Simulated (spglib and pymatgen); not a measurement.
Lu2Te3: a form to analyse

Lu$_{2}$Te$_{3}$: orthorhombic, a = 8.5774 Å, b = 12.0961 Å, c = 25.6229 Å, α = 90.00°, β = 90.00°, γ = 90.00°.

Give the spacings of the planes (3 -2 1) and (2 -1 3) and the angle between them.

d(3 -2 1) = 2.572 Å, d(2 -1 3) = 3.654 Å, angle between normals 20.3°; both lie in the zone [-5 -7 1].

Give the spacings of the planes (232) and (313) and the angle between them.

d(232) = 2.863 Å, d(313) = 2.646 Å, angle between normals 32.6°; both lie in the zone [1 0 -1].

Compute d for (101) and (2 -1 1) and their interplanar angle.

d(101) = 8.134 Å, d(2 -1 1) = 3.993 Å, angle between normals 21.2°; both lie in the zone [1 1 -1].

The structure is the DFT-relaxed one (GGA, GGA+U or r2SCAN) of Materials Project entry mp-1189748. Analysis: spglib and pymatgen, 0.01 Å.
